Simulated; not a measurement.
# HfGeO3 (built on the sites of a database entry of TiPbO3): following an unstable mode, part 3 of 3

Aim: this structure of HfGeO3 (built on the sites of a database entry of TiPbO3) is to be tested for unstable modes, and one is followed downhill.

DFT PBEsol, scalar-relativistic, plane waves, PAW.

So far. Step 4 (The mode frozen in, largest atomic shift 0.6 Å): The run ends at a pressure of -7.98 GPa, with forces up to 0.51 eV/Å. Step 5 (Energy along the mode, all amplitudes (two of the runs …): The lowest of the steps tried is the last one, at 0.6 Å, 163 meV/atom below the parent; the bottom of the well need not coincide with a step.

The structure was built from a prototype and need not be the compound's stable phase.

## 6. Relaxing from the distorted cell (continued)

ELF in the bc plane of the conventional cell at fractional x = 0.000, with atoms of Hf and Ge and O within 0.2 Å of it. It is the smooth field of the valence electrons, not physical close to the nuclei.

Ten even steps from '0' (0.02) to '9' (0.83), each cell a mean:
```
0135201442000477667620
0023100331000156666300
0012212321000001111000
0011222210000013432100
0000111100000158997300
5300111001453279899324
9831465216998369578369
9953899538999549897389
9945978837999426884279
8627967934786202331147
2117999831221000000001
0014677520000011111100
0000111100000122232110
0002343310000132013210
0036777751000341003310
0156545662001453125520
```
Columns run along b (7.8 Å), rows up along c (6.0 Å), edges of the conventional cell, whose origin can differ from the input's. Atoms in or near the plane, at fractional coordinates: Hf at (0.50, 0.50), Hf at (0.00, 0.50), Ge at (0.25, 0.92), Ge at (0.75, 0.08), O at (0.75, 0.59), O at (0.25, 0.41).

Electrostatic potential energy in the bc plane of the conventional cell at fractional x = 0.000, with atoms of Hf and Ge and O within 0.2 Å of it. With pseudopotentials it is smooth inside the atoms' cores, unlike the true potential.

Ten even steps from '0' (-30 eV) to '9' (16 eV), each cell a mean:
```
9984100269999985447899
9984100269999998889999
9986212479999999999999
9998656789999999999999
7888888888778998789987
3578999986435783016864
0158999862001571004620
1037756851010374126510
0036200561000378888610
1267100574112689999741
5689634887656889999876
8899999999888888788888
9999999999999874336899
9999999999999851013799
9998767899999840002689
9986323589999852013799
```
Columns run along b (7.8 Å; values clipped at the 3rd and 97th percentile), rows up along c (6.0 Å), edges of the conventional cell, whose origin can differ from the input's. Atoms in or near the plane, at fractional coordinates: Hf at (0.50, 0.50), Hf at (0.00, 0.50), Ge at (0.25, 0.92), Ge at (0.75, 0.08), O at (0.75, 0.59), O at (0.25, 0.41).

Valence density in the bc plane of the conventional cell at fractional x = 0.000, with atoms of Hf and Ge and O within 0.2 Å of it. It is the smooth field of the valence electrons, not physical close to the nuclei.

Ten steps, logarithmic in the rise over the least value, from '_' (0 e/Å³) to '@' (39 e/Å³), each cell a mean:
```
______::**@@##--..__________....::::..______
______::**@@%%--..______________..__________
______..--++==::____________________________
________......______________________________
____________________________..::::::..______
--::..____________..----::..::==++++--....--
##**::........__..==####**--::++**++--::==##
@@##==::::----::::**%%@@##==::==++==----**%%
%%##==::==++++--::++%%%%##--....::::..::++%%
**==::::++**++--::--++**==::__________..--++
::..__..--====::......::..______________....
________......______________________________
____________________________....::::..______
____________________________..==##**--..____
________......______________::**@@%%==..____
______..::==--::____________..==##**--..____
```
Columns run along b (7.8 Å), rows up along c (6.0 Å), edges of the conventional cell, whose origin can differ from the input's. Atoms in or near the plane, at fractional coordinates: Hf at (0.50, 0.50), Hf at (0.00, 0.50), Ge at (0.25, 0.92), Ge at (0.75, 0.08), O at (0.75, 0.59), O at (0.25, 0.41).

The distorted start has space group Imma; the relaxation ends in Imma.

## 7. The phases reached

The phases reached along the modes that were followed are set side by side.

Energies are those of the first relaxation, on the mesh of the frozen mode; space group, volume and gap are those of the last relaxation. Phases, by row:

```
                   mode frozen in  space group  energy from parent (meV/atom)  volume (Å³/atom)  gap on mesh (eV)  lowest zone-centre optical mode (cm⁻¹)  largest shift (Å)
                           parent        Pm-3m                              0             13.44             1.454                                       –                  –
   q = (0, -0.5, -0.5), 269i cm⁻¹       P4/mbm                         -151.2              12.7             1.291                                       –              0.631
q = (-0.5, -0.5, -0.5), 266i cm⁻¹       I4/mcm                         -150.7              12.7             1.282                                       –              0.632
q = (-0.5, -0.5, -0.5), 266i cm⁻¹         R-3c                         -214.7             12.62             1.942                                       –                0.6
q = (-0.5, -0.5, -0.5), 266i cm⁻¹         Imma                         -241.2             12.98             1.715                                       –              0.568
```

## 8. Summary of results

* unstable mode of the parent: q = (-0.5, -0.5, -0.5), 266i cm⁻¹
* depth at the lowest point sampled: 163 meV/atom
* largest atomic shift at that point: 0.6 Å
* space group reached (within 0.01 Å): Imma
* energy gained over the parent (first relaxation, on the mesh of the frozen mode): 241 meV/atom
* volume per atom, phase reached: 13.0 Å³
* gap on the k-mesh, phase reached: 1.71 eV

**Reading.** Along this mode the structure falls into Imma, 241 meV/atom below the parent. At the parent's cell the well is 162.8 meV/atom deep on the steps tried, with its lowest point at a shift of 0.6 Å. That is the last step tried, so the steps alone don't bracket the bottom of the well. Relaxing atoms and cell changes the gain by +78.41 meV/atom against the lowest step (energies at zero smearing). The modes of the phase reached were not computed on this path. Of the 4 patterns followed to their end from this parent, this one reaches the lowest energy. Each path keeps the symmetry of its pattern, so a lower phase may lie along a pattern not tried. The q mesh stands for a supercell only 8.1 Å across, so branches between the solved wavevectors are rough. Spin-orbit coupling is left out, which can matter for the heavy elements here. The starting cell was built on a prototype and not taken from a measurement, so the phase need not exist.

Measured cost of this study's runs, whether or not they are used above (PBEsol, HfGeO3, cutoff 420 eV), all on 4 threads of Arm Neoverse V1, shared host:

| run | atoms | k-mesh | q-mesh | runs | wall time |
| --- | --- | --- | --- | --- | --- |
| SCF | 5 | 4×4×4 | – | 1 | 0.78 s |
| cell relaxation | 5 | 6×6×6 | – | 3 | 3.1 to 4.3 s each |
| DFPT phonons and Raman tensors | 5 | 6×6×6 | – | 1 | 4.2 min |
| DFPT phonons | 5 | 6×6×6 | 2×2×2 | 1 | 2 min |
| SCF | 10 | 6×4×4 | – | 8 | 4.2 to 4.8 s each |
| cell relaxation | 10 | 6×4×4 | – | 1 | 36 s |
| SCF | 10 | 6×6×6 | – | 24 | 3.2 to 8.2 s each |
| cell relaxation | 10 | 6×6×6 | – | 3 | 48 s to 2.7 min each |

[Logs are printed without paths, hosts, clocks, repeated set-up lines and the standing remarks that a program may print on its own settings, such as how far it seeks lower states.]

[Hosts, paths, dates, database ids (printed as entryN), source tags and the programs' standing remarks are cut or masked in the printed files.]
